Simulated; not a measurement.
# By hand: energy of one form of FeS2 over another

This concerns the energy of one form of FeS2 over another. The value is E(A) − E(B), in meV per atom.

A: FeS2 (Fm-3m), 12 atoms in the cell; this is a structure built by hand that this text hasn't matched to a measured one; metallic (partly filled levels) with PBE; spin state with PBE: no moments.
```yaml
crystal:
  lattice:
    - [5.46417, 0.00000, 0.00000]
    - [0.00000, 5.46417, 0.00000]
    - [0.00000, 0.00000, 5.46417]
  atoms:
    - { symbol: Fe, position: [0.00000, 0.00000, 0.00000] }
    - { symbol: Fe, position: [0.50000, 0.00000, 0.50000] }
    - { symbol: Fe, position: [0.00000, 0.50000, 0.50000] }
    - { symbol: Fe, position: [0.50000, 0.50000, 0.00000] }
    - { symbol: S, position: [0.24995, 0.24995, 0.24995] }
    - { symbol: S, position: [0.25005, 0.75005, 0.74995] }
    - { symbol: S, position: [0.75005, 0.74995, 0.25005] }
    - { symbol: S, position: [0.74995, 0.25005, 0.75005] }
    - { symbol: S, position: [0.75005, 0.75005, 0.75005] }
    - { symbol: S, position: [0.74995, 0.24995, 0.25005] }
    - { symbol: S, position: [0.24995, 0.25005, 0.74995] }
    - { symbol: S, position: [0.25005, 0.74995, 0.24995] }
```

B: FeS2 (Pa-3), 12 atoms in the cell; spin state with PBE: no moments.
```yaml
crystal:
  lattice:
    - [5.34721, 0.00000, 0.00000]
    - [0.00000, 5.34721, 0.00000]
    - [0.00000, 0.00000, 5.34721]
  atoms:
    - { symbol: Fe, position: [0.00000, 0.00000, 0.00000] }
    - { symbol: Fe, position: [0.50000, 0.00000, 0.50000] }
    - { symbol: Fe, position: [0.00000, 0.50000, 0.50000] }
    - { symbol: Fe, position: [0.50000, 0.50000, 0.00000] }
    - { symbol: S, position: [0.38235, 0.38235, 0.38235] }
    - { symbol: S, position: [0.11765, 0.61765, 0.88235] }
    - { symbol: S, position: [0.61765, 0.88235, 0.11765] }
    - { symbol: S, position: [0.88235, 0.11765, 0.61765] }
    - { symbol: S, position: [0.61765, 0.61765, 0.61765] }
    - { symbol: S, position: [0.88235, 0.38235, 0.11765] }
    - { symbol: S, position: [0.38235, 0.11765, 0.88235] }
    - { symbol: S, position: [0.11765, 0.88235, 0.38235] }
```

Method: PAW, neutral cells at 0 K with nuclei at rest, on structures from PBE+D3(BJ). The program runs with its PAW set soft_1. Other levels take these structures. The lattices are those relaxed with PBE+D3(BJ), so at other levels the solids can be strained. A dispersion term (D3(BJ), or D4 for r2SCAN) was computed beside these levels and is taken off wherever the name lacks it. Space groups of crystals are read within 0.01 Å. The d electrons get no Hubbard U. No phonons were computed, so the higher form may be unstable once its symmetry is let go.

Total energies of the cells in eV, at zero smearing width. They compare only within one column; the weights balance every element.

```
cell             atoms  weight           PBE
---------------  -----  ------  ------------
A: FeS2 (Fm-3m)     12      +1  -25138.89507
B: FeS2 (Pa-3)      12      −1  -25144.62878
```

PBE: (-25138.89507) − (-25144.62878) = 5.734 eV; dividing by 12 atoms gives 478 meV/atom.

What follows from the PBE value: Against the thermal energy at 300 K, k_BT = 25.9 meV, the difference of 477.8 meV per atom is 18 k_BT. To turn the order at 1000 K, where k_BT = 86.2 meV, the higher one would need 5.5 k_B per atom more entropy.
